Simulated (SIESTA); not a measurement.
Convergence series on LaI₃ (Cmcm, 8 atoms in the cell)

```cif
data_I12La4
_chemical_formula_sum 'La4 I12'
_space_group_name_H-M_alt 'Cmcm'
_space_group_IT_number 63
_space_group_name_Hall '-C 2c 2'
_cell_length_a 4.45523
_cell_length_b 14.62936
_cell_length_c 10.16119
_cell_angle_alpha 90.000
_cell_angle_beta 90.000
_cell_angle_gamma 90.000
loop_
_space_group_symop_operation_xyz
  'x, y, z'
  '-x, -y, -z'
  '-x, -y, z+1/2'
  'x, y, -z+1/2'
  'x, -y, -z'
  '-x, y, z'
  '-x, y, -z+1/2'
  'x, -y, z+1/2'
  'x+1/2, y+1/2, z'
  '-x+1/2, -y+1/2, -z'
  '-x+1/2, -y+1/2, z+1/2'
  'x+1/2, y+1/2, -z+1/2'
  'x+1/2, -y+1/2, -z'
  '-x+1/2, y+1/2, z'
  '-x+1/2, y+1/2, -z+1/2'
  'x+1/2, -y+1/2, z+1/2'
loop_
_atom_site_label
_atom_site_type_symbol
_atom_site_symmetry_multiplicity
_atom_site_Wyckoff_symbol
_atom_site_fract_x
_atom_site_fract_y
_atom_site_fract_z
_atom_site_occupancy
La1 La 4 c 0.00000 0.25755 0.25000 1
I1 I 8 f 0.00000 0.64821 0.06630 1
I2 I 4 c 0.00000 0.08582 0.75000 1
```
(The calculation used a cell of 8 atoms; values per cell refer to that cell.)

Level of theory: GGA PBEsol, numerical atomic orbitals DZP, PseudoDojo PBEsol standard norm-conserving potentials (rewritten from UPF to PSML) run with SIESTA.

The starting cell comes from a database of computed structures (which also holds hypothetical and non-ambient phases and stackings), without a prior relaxation at this level. Spin-orbit coupling is off. Values carry the incompleteness of an atom-centred basis.

Held fixed: XC.functional = GGA; XC.authors = PBEsol; potentials = PseudoDojo PBEsol standard; PAO.BasisSize = DZP; PAO.EnergyShift = 0.01 Ry; MeshCutoff = 400 Ry; OccupationFunction = FD; ElectronicTemperature = 10 K; MaxSCFIterations = 150; SCF.Mixer.Method = Broyden; SCF.Mixer.Weight = 0.25; SCF.Mixer.History = 6; SCF.DM.Tolerance = 1.0E-04.

ΔF is the free energy per atom less that of the last row (19 19 8).

The series runs over kgrid.MonkhorstPack = 1 1 1; 2 2 1; 3 3 1; 3 3 2; 4 4 2; 5 5 3; 6 6 3; 7 7 3; 8 8 3; 9 9 4; 10 10 5; 12 12 5; 15 15 7; 19 19 8.

Problem. From which setting on does the largest force stay within 0.02 eV/Å of the last one?

Solution. From kgrid.MonkhorstPack = 3 3 2 on; the one before it is off by 0.22 eV/Å. The value it settles on is 0.055 eV/Å at this level of theory and with the other settings as held.

```tsv
kgrid.MonkhorstPack	ΔF (meV/atom)	pressure (GPa)	largest force (eV/Å)	gap on the mesh (eV)	k-points
1 1 1	704.0	2.34	0.784	–	1
2 2 1	59.3	-1.95	0.167	1.784	4
3 3 1	25.8	-2.26	0.277	1.790	5
3 3 2	2.7	-2.48	0.064	1.817	11
4 4 2	0.87	-2.50	0.057	1.816	23
5 5 3	0.13	-2.51	0.056	1.809	38
6 6 3	0.05	-2.51	0.055	1.817	60
7 7 3	0.03	-2.51	0.055	1.811	74
8 8 3	0.02	-2.51	0.055	1.810	110
9 9 4	0.00	-2.51	0.055	1.813	167
10 10 5	0.00	-2.51	0.055	1.809	260
12 12 5	0.00	-2.51	0.055	1.810	393
15 15 7	0.00	-2.51	0.055	1.809	788
19 19 8	0.00	-2.51	0.055	1.811	1454
```

The gap is read on the k-point mesh of the run and can differ from the gap over the whole zone at this level.
